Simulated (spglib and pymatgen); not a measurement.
Given:

```cif
data_Ce3Ni4Si4
_chemical_formula_sum 'Ce3 Si4 Ni4'
_space_group_name_H-M_alt 'P 1'
_space_group_IT_number 1
_cell_length_a 12.11718
_cell_length_b 12.11718
_cell_length_c 12.11718
_cell_angle_alpha 161.089
_cell_angle_beta 160.756
_cell_angle_gamma 27.108
loop_
_space_group_symop_operation_xyz
  'x, y, z'
loop_
_atom_site_label
_atom_site_type_symbol
_atom_site_fract_x
_atom_site_fract_y
_atom_site_fract_z
_atom_site_occupancy
Ce1 Ce 0.35066 0.85066 0.50000 1
Ce2 Ce 0.64934 0.14934 0.50000 1
Ce3 Ce 0.00000 0.00000 0.00000 1
Si1 Si 0.19753 0.69753 0.50000 1
Si2 Si 0.80247 0.30247 0.50000 1
Si3 Si 0.44920 0.44920 0.00000 1
Si4 Si 0.55080 0.55080 0.00000 1
Ni1 Ni 0.09740 0.59740 0.50000 1
Ni2 Ni 0.90260 0.40260 0.50000 1
Ni3 Ni 0.24955 0.24955 0.00000 1
Ni4 Ni 0.75045 0.75045 0.00000 1
```

Problem. Reduce this cell to its standard setting and name the space group.

Solution. Orthorhombic, point group mmm, Pearson symbol oI22; the primitive cell holds 11 atoms. Sites, in one of the equivalent choices of origin:

Space group Immm (No. 71); a = 3.981 Å, b = 4.051 Å, c = 23.559 Å, α = β = γ = 90.00°

```json
[
 {"atom": "Ce", "site": "4j", "symmetry": "mm2", "x": "0.0000", "y": "0.5000", "z": "0.1493"},
 {"atom": "Ce", "site": "2a", "symmetry": "mmm", "x": "0.0000", "y": "0.0000", "z": "0.0000"},
 {"atom": "Si", "site": "4j", "symmetry": "mm2", "x": "0.5000", "y": "0.0000", "z": "0.1975"},
 {"atom": "Si", "site": "4i", "symmetry": "mm2", "x": "0.0000", "y": "0.0000", "z": "0.4492"},
 {"atom": "Ni", "site": "4j", "symmetry": "mm2", "x": "0.5000", "y": "0.0000", "z": "0.0974"},
 {"atom": "Ni", "site": "4i", "symmetry": "mm2", "x": "0.0000", "y": "0.0000", "z": "0.2495"}
]
```

Structure: Materials Project mp-1206722, relaxed with DFT. Worked out with spglib and pymatgen to 0.01 Å.
